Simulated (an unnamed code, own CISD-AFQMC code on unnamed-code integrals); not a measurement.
H5BSi2, SMILES `B1[SiH2][SiH2]1` (charge 0, multiplicity 1).

Cartesian coordinates (Å):
```xyz
8

B     -0.1033     1.1947    -0.0797
Si     1.2985    -0.0073     0.2627
Si    -1.3008    -0.2513    -0.0531
H     -0.0840     2.0629    -0.8929
H      1.2448    -1.0625     1.3037
H      2.5931    -0.0843    -0.4669
H     -1.2998    -1.3027     0.9931
H     -2.3485    -0.5494    -1.0668
```
Charge 0, multiplicity 1.

Frozen-core energies in cc-pVDZ from the unnamed code at a geometry from PBE0-D3(BJ)/def2-TZVP; the HF reference has <S^2> = 0.00 and the T1 diagnostic is 0.014.

```json
[
 {"level": "HF", "energy (Ha)": "-605.35985"},
 {"level": "MP2", "energy (Ha)": "-605.65121"},
 {"level": "CCSD", "energy (Ha)": "-605.70053"},
 {"level": "CCSD(T)", "energy (Ha)": "-605.71432"}
]
```

### Question
Estimate the energies of CCSDT, phaseless AFQMC, CISD trial (own CISD-AFQMC code on the unnamed code integrals; ±0.31 mHa) and CCSDT(Q), and give each level's difference from CCSDT(Q).

### Answer

| level | energy (Ha) | difference from CCSDT(Q) (mHa) |
|---|---|---|
| MP2 | -605.65121 | 65.65 |
| CCSD | -605.70053 | 16.33 |
| CCSD(T) | -605.71432 | 2.55 |
| CCSDT | -605.71591 | 0.96 |
| phaseless AFQMC, CISD trial (own CISD-AFQMC code on the unnamed code integrals; ±0.31 mHa) | -605.71603 | 0.84 |
| CCSDT(Q) | -605.71687 | 0.00 |
